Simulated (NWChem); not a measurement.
Species: C2H6F2Si; SMILES F[SiH2][C@H](F)C

```xyz
11

C     -0.8621     1.8837    -0.1301
C      0.1109     0.7653    -0.4343
F      1.3585     1.0816     0.0947
Si    -0.4086    -0.9065     0.2936
F      0.6124    -2.0612    -0.2237
H     -1.8381     1.6939    -0.6027
H     -0.4748     2.8385    -0.5173
H     -1.0178     1.9986     0.9540
H      0.2331     0.6644    -1.5294
H     -0.3392    -0.8491     1.7791
H     -1.7778    -1.2649    -0.1756
```
Atoms are numbered in this order, from 1.

Program: NWChem. Coordinates come from a PBE0/def2-SVP optimisation. Level: PBE0/def2-SVP with SMD (1 M gas to 1 M solution), gas-phase geometry. Reactions with the solvent are ignored.

| solvent | dielectric constant | solvation free energy (kcal/mol) | cavity-dispersion-structure term (kcal/mol) | dipole in solution (D) |
|---|---|---|---|---|
| water | 78.4 | -0.4 | 3.9 | 3.24 |
| anisole | 4.22 | [?] | 0.2 | [?] |
| 2-propanol | 19.3 | -4.3 | -0.1 | 3.20 |
| cyclohexane | 2.02 | -2.3 | -0.2 | 2.88 |

Question: Some entries are withheld; supply them.

Answer: 
- anisole, solvation free energy (kcal/mol): -3.1
- anisole, dipole in solution (D): 3.06
